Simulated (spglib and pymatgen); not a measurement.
Space group P4/mmm (No. 123); a = b = 3.5838 Å, c = 10.5737 Å, α = β = γ = 90.00°

```tsv
atom	site	symmetry	x	y	z
Al	2g	4mm	0.0000	0.0000	0.3397
Nb	1a	4/mmm	0.0000	0.0000	0.0000
Ni	1c	4/mmm	0.5000	0.5000	0.0000
Ni	2h	4mm	0.5000	0.5000	0.3372
Ni	4i	2mm.	0.0000	0.5000	0.1729
Ni	2e	mmm.	0.0000	0.5000	0.5000
```

### Question
Decompose the zone-centre vibrations into irreducible representations and say which are IR or Raman active.

### Answer
Point group 4/mmm, 12 atoms in the primitive cell, 36 modes. Γ = 3A1g + B1g + 4Eg + 6A2u + 2B2u + 8Eu. Acoustic: A2u + Eu. IR active: 5A2u + 7Eu. Raman active: 3A1g + B1g + 4Eg. Silent: 2B2u. (Labels as in phonopy's character tables, standard setting.)

Structure: Materials Project mp-1220476, relaxed with DFT. By spglib and pymatgen, symprec 0.01 Å.
